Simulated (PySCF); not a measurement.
A structure optimised at B3LYP-D3(BJ)/def2-SVP, used in a PySCF frequency run:

```
W
O 1 1.7022
S 1 2.1426 2 109.36
Cl 1 2.2884 2 110.66 3 121.52
S 1 2.3411 2 104.56 3 -116.03
H 5 1.3567 1 95.76 2 157.50
```
Charge 0, spin multiplicity 1.

Q: Write its SMILES and formula.

A: [O]=[W](=[S])([SH])[Cl], ClHOS2W

Q: What are its rotational constants (standard atomic weights)?

A: 1.6905, 1.4454, 1.0906 GHz
